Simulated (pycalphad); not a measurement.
Source of the numbers: pycalphad with the COST 507 light-alloy database (1999); pressure 1 atm. These are 1990s assessments: newer ones move some temperatures and phases. The system is extrapolated from its subsystems; higher-order compounds may be missing. Phase fractions are per mole of atoms.

Q: Give the equilibrium state of Al-1.2Cu-0.72Cr (at.%) at 617 °C.

A: FCC_A1, fraction 0.890, with 0.74 Cu, 0.24 Cr at.%; LIQUID, fraction 0.073, with 7.4 Cu, 0.04 Cr at.%; AL13CR2, fraction 0.037, with no Cu, 13.3 Cr at.%.

Q: Give the equilibrium state of Al-1.2Cu-0.72Cr (at.%) at 497 °C.

A: FCC_A1, fraction 0.952, with 1.3 Cu, 0.08 Cr at.%; AL13CR2, fraction 0.048, with no Cu, 13.3 Cr at.%.

Database names, with the compositions (at.%) that they take in these runs: AL13CR2: Al 87 Cr 13. FCC_A1 is fcc. An entry "none" or "no" means that the model of the phase leaves that element out.
